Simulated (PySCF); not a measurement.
Gas-phase reaction: PO + OH → HPO₂

Computed with PySCF and rigid-rotor harmonic-oscillator thermochemistry at 1 bar. † marks an energy on the PBE0/def2-TZVP geometry and frequencies; other levels use their own. MP2 freezes the core. Open shells (unrestricted): PO (multiplicity 2), OH (multiplicity 2); the rest are closed-shell singlets. Spin-orbit splitting is ignored; it lowers the true energy and changes the entropy of PO, OH. HPO₂: computed as isolated molecules; such fragments, hydroxides, amides, oligomers or adducts are transient or little studied in the gas. MP2 isn't extrapolated to the basis-set limit.

PBE/def2-SVP gives ΔH°(298 K) = -466 kJ.

### Question
What do BLYP/def2-TZVP†, HF/def2-TZVP†, MP2/def2-TZVPP† give?

### Answer
BLYP/def2-TZVP†: -447 kJ; HF/def2-TZVP†: -323 kJ; MP2/def2-TZVPP†: -488 kJ. For scale, ΔH°(298 K) is -466 kJ at this level, -477 kJ at ωB97M-V/def2-TZVP†, and runs from -599 to -302 kJ over the 20 levels computed († marks an energy on the PBE0/def2-TZVP geometry).
